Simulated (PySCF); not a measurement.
A structure optimised at PBE0-D3(BJ)/def2-TZVP, used in a PySCF frequency run:

```xyz
7

Mg     0.3928    -0.3131    -0.0843
C      2.0134    -1.5763    -0.3635
H      1.7156    -2.6280    -0.3185
H      2.7810    -1.4218     0.4007
H      2.4860    -1.4117    -1.3366
S     -1.4170     1.0831     0.1862
H     -1.1051     1.3462     1.4678
```
Charge 0, spin multiplicity 1.

Q: Write its SMILES and formula.

A: [CH3][Mg][SH], CH4MgS

Q: What are its rotational constants (standard atomic weights)?

A: 103.30, 2.2888, 2.2707 GHz
